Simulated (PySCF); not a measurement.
SMILES N[SiH2][NH][GeH3] (H8GeN2Si) (PBE0/def2-SVP optimised geometry):

```
12

Si     0.502    -0.832     0.000
N      2.228    -0.832     0.000
N     -0.079     0.800     0.000
Ge    -1.463     1.544    -0.952
H      0.154    -1.637     1.215
H     -0.179    -1.458    -1.181
H      2.761    -0.436    -0.766
H      2.737    -1.573     0.467
H      0.334     1.414     0.698
H     -1.055     2.969    -1.380
H     -2.761     1.637    -0.119
H     -1.704     0.656    -2.183
```

Calculation: PBE0/def2-TZVP run with PySCF.

Question: What are the frontier orbital energies and the dipole moment?

Answer: HOMO-2 -9.15 eV, HOMO-1 -7.49 eV, HOMO -7.14 eV, LUMO 0.48 eV, LUMO+1 0.84 eV; dipole moment 1.23 D.

On the same geometry PBE/def2-TZVP in PySCF gives HOMO-2 -7.79 eV, HOMO-1 -6.08 eV, HOMO -5.79 eV, LUMO -0.36 eV, LUMO+1 0.01 eV; dipole moment 1.31 D.

Meta-Löwdin charges at PBE0/def2-TZVP: Si1 0.83, N2 -0.75, N3 -0.78, Ge4 0.49, H5 -0.14, H6 -0.15, H7 0.24, H8 0.24, H9 0.24, H10 -0.07, H11 -0.08, H12 -0.06.
